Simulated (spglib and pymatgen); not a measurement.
K₃TaF₈: one structure

```cif
data_F16K6Ta2
_chemical_formula_sum 'K6 Ta2 F16'
_space_group_name_H-M_alt 'P63mc'
_space_group_IT_number 186
_space_group_name_Hall 'P 6c -2c'
_cell_length_a 8.21166
_cell_length_b 8.21166
_cell_length_c 6.21952
_cell_angle_alpha 90.000
_cell_angle_beta 90.000
_cell_angle_gamma 120.000
loop_
_atom_site_label
_atom_site_type_symbol
_atom_site_symmetry_multiplicity
_atom_site_Wyckoff_symbol
_atom_site_fract_x
_atom_site_fract_y
_atom_site_fract_z
_atom_site_occupancy
K1 K 6 c 0.15430 0.30859 0.24522 1
Ta1 Ta 2 b 0.66667 0.33333 0.23959 1
F1 F 2 a 0.00000 0.00000 0.00404 1
F2 F 6 c 0.56145 0.12290 0.03178 1
F3 F 2 b 0.33333 0.66667 0.05636 1
F4 F 6 c 0.40043 0.20021 0.31806 1
```

Problem. Which lines does a powder of this crystal give with Cu Kα1 radiation (λ = 1.54056 Å)?

Solution. Simulated powder pattern, Cu Kα1, λ = 1.54056 Å (kinematic, ideal powder, no thermal factors, no anomalous dispersion; the 30 strongest lines at most, above 1 %, up to 2θ = 90°):

```csv
2θ (°),d (Å),I/Imax (%),hkl
12.44,7.112,30,(1 0 -1 0)
18.94,4.682,100,(1 0 -1 1)
21.63,4.106,49,(1 1 -2 0)
25.02,3.556,22,(2 0 -2 0)
28.68,3.110,17,(0002)
28.90,3.087,77,(2 0 -2 1)
36.21,2.479,10,(1 1 -2 2)
36.38,2.467,20,(2 1 -3 1)
37.92,2.371,6.1,(3 0 -3 0)
38.42,2.341,31,(2 0 -2 2)
40.70,2.215,5.2,(3 0 -3 1)
44.07,2.053,32,(2 2 -4 0)
44.52,2.034,7.5,(2 1 -3 2)
45.54,1.990,8.5,(1 0 -1 3)
48.23,1.885,6.4,(3 0 -3 2)
48.37,1.880,14,(3 1 -4 1)
50.95,1.791,23,(2 0 -2 3)
53.44,1.713,23,(2 2 -4 2)
53.57,1.709,13,(4 0 -4 1)
55.09,1.666,7.2,(3 1 -4 2)
55.97,1.642,12,(2 1 -3 3)
58.43,1.578,14,(3 2 -5 1)
59.52,1.552,7.0,(4 1 -5 0)
65.24,1.429,7.5,(3 1 -4 3)
69.61,1.350,10,(4 0 -4 3)
71.80,1.314,14,(4 2 -6 1)
73.85,1.282,5.8,(3 2 -5 3)
76.84,1.239,8.3,(2 2 -4 4)
82.00,1.174,6.1,(2 0 -2 5)
86.16,1.128,8.5,(4 2 -6 3)
```

The structure is the DFT-relaxed one (GGA, GGA+U or r2SCAN) of Materials Project entry mp-866663. Worked out with spglib and pymatgen to 0.01 Å.
